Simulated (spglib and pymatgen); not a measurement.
Simulated powder pattern, Cu Kα1, λ = 1.54056 Å (kinematic, ideal powder, no thermal factors, no anomalous dispersion; the 14 strongest lines at most, above 1 %, up to 2θ = 90°):

```json
[
 {"2θ (°)": "24.70", "I/Imax (%)": "19"},
 {"2θ (°)": "27.73", "I/Imax (%)": "29"},
 {"2θ (°)": "29.33", "I/Imax (%)": "17"},
 {"2θ (°)": "30.16", "I/Imax (%)": "22"},
 {"2θ (°)": "31.97", "I/Imax (%)": "61"},
 {"2θ (°)": "32.53", "I/Imax (%)": "43"},
 {"2θ (°)": "34.68", "I/Imax (%)": "100"},
 {"2θ (°)": "35.67", "I/Imax (%)": "24"},
 {"2θ (°)": "36.18", "I/Imax (%)": "32"},
 {"2θ (°)": "41.51", "I/Imax (%)": "75"},
 {"2θ (°)": "50.66", "I/Imax (%)": "20"},
 {"2θ (°)": "55.53", "I/Imax (%)": "25"},
 {"2θ (°)": "60.84", "I/Imax (%)": "16"},
 {"2θ (°)": "69.44", "I/Imax (%)": "14"}
]
```

Task: To which candidate does the pattern belong?
(A) Ho5CoSb2, Pnma (No. 62), a = 12.1143 Å, b = 8.6717 Å, c = 7.8813 Å, α = β = γ = 90.00°
(B) CoSbTe, P2/m (No. 10), a = 5.2690 Å, b = 3.8108 Å, c = 6.2307 Å, α = γ = 90.00°, β = 91.22°
(C) Er5CoSb2, Pnma (No. 62), a = 12.0743 Å, b = 8.6295 Å, c = 7.8332 Å, α = β = γ = 90.00°
(D) PrCoSb3, Pbcm (No. 57), a = 12.8554 Å, b = 6.2124 Å, c = 12.1702 Å, α = β = γ = 90.00°

Result: D, PrCoSb3, Pbcm (No. 57), a = 12.8554 Å, b = 6.2124 Å, c = 12.1702 Å, α = β = γ = 90.00°

Other candidates: CoSbTe, DFT-relaxed, Materials Project mp-1226005; Er5CoSb2, DFT-relaxed, Materials Project mp-510595; Ho5CoSb2, DFT-relaxed, Materials Project mp-510594.

Coordinates from mp-569153 of the Materials Project (computed, not measured). By spglib and pymatgen, symprec 0.01 Å.
